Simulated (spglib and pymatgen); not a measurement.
Space group Cmcm (No. 63); a = 4.0415 Å, b = 10.9349 Å, c = 6.8826 Å, α = β = γ = 90.00°

```json
[
 {"atom": "Nd", "site": "4c", "symmetry": "m2m", "x": "0.0000", "y": "0.5540", "z": "0.2500"},
 {"atom": "Al", "site": "8f", "symmetry": "m..", "x": "0.0000", "y": "0.1715", "z": "0.5578"},
 {"atom": "Ni", "site": "4c", "symmetry": "m2m", "x": "0.0000", "y": "0.2815", "z": "0.2500"}
]
```

How many optical modes are there at Γ, of which symmetry, and which show in IR and Raman spectra?

Point group mmm, 8 atoms in the primitive cell, 24 modes. Γ = 4Ag + 3B1g + B2g + 4B3g + Au + 4B1u + 4B2u + 3B3u. Acoustic: B1u + B2u + B3u. IR active: 3B1u + 3B2u + 2B3u. Raman active: 4Ag + 3B1g + B2g + 4B3g. Silent: Au. (Labels as in phonopy's character tables, standard setting.)

Coordinates from mp-1206051 of the Materials Project (computed, not measured). Worked out with spglib and pymatgen to 0.01 Å.
